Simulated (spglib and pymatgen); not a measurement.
This cell was written in a non-standard basis with a shifted origin.

```xyz
3
Lattice="-1.8614 5.5842 -4.5156 0.0000 -3.7228 9.0312 0.0000 0.0000 9.0312" Properties=species:S:1:pos:R:3 pbc="T T T"
Au    -1.4014     3.4047    -1.0643
Au    -1.4014     3.4047     1.9187
Y     -1.4014     3.4047     4.9428
```

Problem. Determine the space group and list the independent atoms.

Solution. Tetragonal, point group 4/mmm, Pearson symbol tI6; the primitive cell holds 3 atoms. Sites, in one of the equivalent choices of origin:

Space group I4/mmm (No. 139); a = 3.7228 Å, b = 3.7228 Å, c = 9.0312 Å, α = 90.00°, β = 90.00°, γ = 90.00°

```
atom  site  symmetry       x       y       z
----  ----  --------  ------  ------  ------
Y       2a     4/mmm  0.0000  0.0000  0.0000
Au      4e       4mm  0.0000  0.0000  0.3348
```

Structure: Materials Project mp-1018113, relaxed with DFT. (spglib and pymatgen; tolerance 0.01 Å.)
